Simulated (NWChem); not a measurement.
Isomers of C$_{2}$H$_{5}$NOSi, each optimised at B3LYP/6-31G* with NWChem, gas phase unless a solvent is named. Flexible species stand in one conformer each, which need not be the lowest. Pople sets run with spherical d functions.

A: C1=NCO[SiH2]1
B: N#CO[SiH2]C
C: O[Si@@H]1C=NC1

Task: Rank them by SMD solvation free energy in water, B3LYP/6-31G* (kcal/mol), lowest first.

Result: C (-6.2), A (-4.4), B (-1.1)
